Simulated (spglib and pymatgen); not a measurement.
**FeSiNi: one structure**

Given:

```yaml
crystal:
  lattice:
    - [5.24639, 0.00000, 0.00000]
    - [0.00000, 3.67163, 0.00000]
    - [0.00000, 0.00000, 6.94890]
  atoms:
    - { symbol: Fe, position: [0.53873, 0.25000, 0.80246] }
    - { symbol: Fe, position: [0.46127, 0.75000, 0.19754] }
    - { symbol: Fe, position: [0.96127, 0.75000, 0.30246] }
    - { symbol: Fe, position: [0.03873, 0.25000, 0.69754] }
    - { symbol: Si, position: [0.72745, 0.25000, 0.11875] }
    - { symbol: Si, position: [0.27255, 0.75000, 0.88125] }
    - { symbol: Si, position: [0.77255, 0.75000, 0.61875] }
    - { symbol: Si, position: [0.22745, 0.25000, 0.38125] }
    - { symbol: Ni, position: [0.65662, 0.25000, 0.44172] }
    - { symbol: Ni, position: [0.34338, 0.75000, 0.55828] }
    - { symbol: Ni, position: [0.84338, 0.75000, 0.94172] }
    - { symbol: Ni, position: [0.15662, 0.25000, 0.05828] }
```

Q: Determine the space group and list the independent atoms.

A: Orthorhombic, point group mmm, Pearson symbol oP12; the primitive cell holds 12 atoms. Sites, in one of the equivalent choices of origin:

Space group Pnma (No. 62); a = 5.2464 Å, b = 3.6716 Å, c = 6.9489 Å, α = β = γ = 90.00°

```csv
atom,site,symmetry,x,y,z
Fe,4c,.m.,0.0387,0.2500,0.6975
Si,4c,.m.,0.2275,0.2500,0.3812
Ni,4c,.m.,0.1566,0.2500,0.0583
```

Coordinates from mp-1103705 of the Materials Project (computed, not measured). Analysis: spglib and pymatgen, 0.01 Å.
